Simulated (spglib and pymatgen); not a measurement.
```yaml
crystal:
  lattice:
    - [-4.37690, 4.37690, 4.37690]
    - [4.37690, -4.37690, 4.37690]
    - [4.37690, 4.37690, -4.37690]
  atoms:
    - { symbol: Tb, position: [0.00000, 0.00000, 0.50000] }
    - { symbol: Tb, position: [0.00000, 0.50000, 0.00000] }
    - { symbol: Tb, position: [0.50000, 0.50000, 0.50000] }
    - { symbol: Tb, position: [0.50000, 0.00000, 0.00000] }
    - { symbol: Sb, position: [0.68150, 0.68150, 0.00000] }
    - { symbol: Sb, position: [0.31850, 0.31850, 0.00000] }
    - { symbol: Sb, position: [0.00000, 0.68150, 0.68150] }
    - { symbol: Sb, position: [0.00000, 0.31850, 0.31850] }
    - { symbol: Sb, position: [0.68150, 0.00000, 0.68150] }
    - { symbol: Sb, position: [0.31850, 0.00000, 0.31850] }
    - { symbol: Rh, position: [0.00000, 0.00000, 0.00000] }
    - { symbol: Rh, position: [0.75000, 0.25000, 0.50000] }
    - { symbol: Rh, position: [0.25000, 0.75000, 0.50000] }
    - { symbol: Rh, position: [0.50000, 0.75000, 0.25000] }
    - { symbol: Rh, position: [0.50000, 0.25000, 0.75000] }
    - { symbol: Rh, position: [0.25000, 0.50000, 0.75000] }
    - { symbol: Rh, position: [0.75000, 0.50000, 0.25000] }
```

Compute the reciprocal basis b1, b2, b3 (a_i·b_j = 2π δ_ij).

rows in 1/Å:
```
0.0000  0.7178  0.7178
0.7178  0.0000  0.7178
0.7178  0.7178  0.0000
```

Zone volume 0.7396 Å⁻³.

Reduce the Γ-centred 6×6×6 Monkhorst–Pack mesh by symmetry and time reversal: how many points are left?

16 of 216.

Which high-symmetry points and path would a band plot use?

Several could match; the one computed here: the path of Hinuma et al. (seekpath, lattice type cI1): Γ–H, H–N, N–Γ, Γ–P, P–H, P–N.

```json
[
 {"point": "Γ", "k1": "0.0000", "k2": "0.0000", "k3": "0.0000"},
 {"point": "H", "k1": "0.5000", "k2": "-0.5000", "k3": "0.5000"},
 {"point": "N", "k1": "0.0000", "k2": "0.0000", "k3": "0.5000"},
 {"point": "P", "k1": "0.2500", "k2": "0.2500", "k3": "0.2500"}
]
```

The structure is the DFT-relaxed one (GGA, GGA+U or r2SCAN) of Materials Project entry mp-1105882. By spglib and pymatgen, symprec 0.01 Å.
